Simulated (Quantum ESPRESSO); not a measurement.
## RbBr (changed cell): field gradients at the nuclei

```
CELL_PARAMETERS angstrom
      0.00000     3.47323     3.42139
      3.47323     0.00000     3.42139
      3.47323     3.47323     0.00000
ATOMIC_POSITIONS crystal
  Rb 0.00000 0.00000 0.00000
  Br 0.50000 0.50000 0.50000
```
The cell was made here from a computed Materials Project entry: strained by -1 % along the cube axis and by +0.5 % across it, atoms relaxed (PBE without dispersion, pw.x of a modified build of Quantum ESPRESSO, symmetry kept). The parent is RbBr in Fm-3m; whether this form has been observed was not checked. Stability against distortions was not tested.

Computed: field gradients by the PAW reconstruction of the field gradient on a scalar-relativistic PBE ground state (Quantum ESPRESSO, JTH datasets), 20 Ha, k-mesh 6×6×6 through Γ.

```tsv
site	site symmetry	Vzz (10²¹ V/m²)	η_Q	∣C_Q∣ (MHz)
Rb (atom 1)	4/mmm	-0.56	0.00	3.77 (⁸⁵Rb)
Br (atom 2)	4/mmm	-0.34	0.00	2.56 (⁷⁹Br)
```

Quadrupole moments taken as inputs (sizes, barn, from the tables of PySCF and pymatgen): ⁸⁵Rb 0.276, ⁷⁹Br 0.313.

Convention: |Vzz| is the largest principal value, η_Q = (Vxx − Vyy)/Vzz, |C_Q| = |eQVzz/h|. Cores are frozen. Against all-electron runs on small test molecules, this scheme's |Vzz| missed by −5 % on Br. Rb had no test against all-electron runs.
